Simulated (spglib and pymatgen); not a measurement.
```
Nd2GaCo2
1.0
   -2.15211     2.53365     4.64279
    2.15211    -2.53365     4.64279
    2.15211     2.53365    -4.64279
Nd Ga Co
2 1 2
Direct
  0.31012   0.81012   0.50000
  0.68988   0.18988   0.50000
  0.00000   0.00000   0.00000
  0.73496   0.50000   0.23496
  0.26504   0.50000   0.76504
```

Problem. Compute the reciprocal basis b1, b2, b3 (a_i·b_j = 2π δ_ij).

Solution. rows in 1/Å:
```
0.0000  1.2399  0.6767
1.4598  0.0000  0.6767
1.4598  1.2399  0.0000
```

Zone volume 2.450 Å⁻³.

Problem. How many irreducible k-points remain of a Γ-centred 7×7×7 mesh, with time reversal?

Solution. 64 of 343.

Coordinates from mp-1206412 of the Materials Project (computed, not measured). (spglib and pymatgen; tolerance 0.01 Å.)
